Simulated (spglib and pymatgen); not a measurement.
Space group I4₁/amd, origin choice 1 (No. 141); a = 7.1066 Å, b = 7.1066 Å, c = 6.2439 Å, α = 90.00°, β = 90.00°, γ = 90.00°

| atom | site | symmetry | x | y | z |
|---|---|---|---|---|---|
| Dy | 4a | -4m2 | 0.0000 | 0.0000 | 0.0000 |
| Cr | 4b | -4m2 | 0.0000 | 0.0000 | 0.5000 |
| O | 16h | .m. | 0.3163 | 0.0000 | 0.0761 |

Decompose the zone-centre vibrations into irreducible representations and say which are IR or Raman active.

Point group 4/mmm, 12 atoms in the primitive cell, 36 modes. Γ = 2A1g + A2g + 4B1g + B2g + 5Eg + A1u + 4A2u + B1u + 2B2u + 5Eu. Acoustic: A2u + Eu. IR active: 3A2u + 4Eu. Raman active: 2A1g + 4B1g + B2g + 5Eg. Silent: A2g + A1u + B1u + 2B2u. (Labels as in phonopy's character tables, standard setting.)

State what symmetry allows for the dielectric, piezoelectric and elastic tensors.


- Point group = 4/mmm
- Centre of inversion = yes
- Chiral (Sohncke) group = no
- Spontaneous polarisation = forbidden
- Dielectric tensor = 2 independent; non-zero ε11, ε22, ε33
- Piezoelectric tensor = all zero
- Elastic tensor = 6 independent; non-zero C11, C12, C13, C22, C23, C33, C44, C55, C66

(Cartesian frame: a along x, b in the xy plane; Voigt indices.)

Structure: Materials Project mp-18754, relaxed with DFT. By spglib and pymatgen, symprec 0.01 Å.
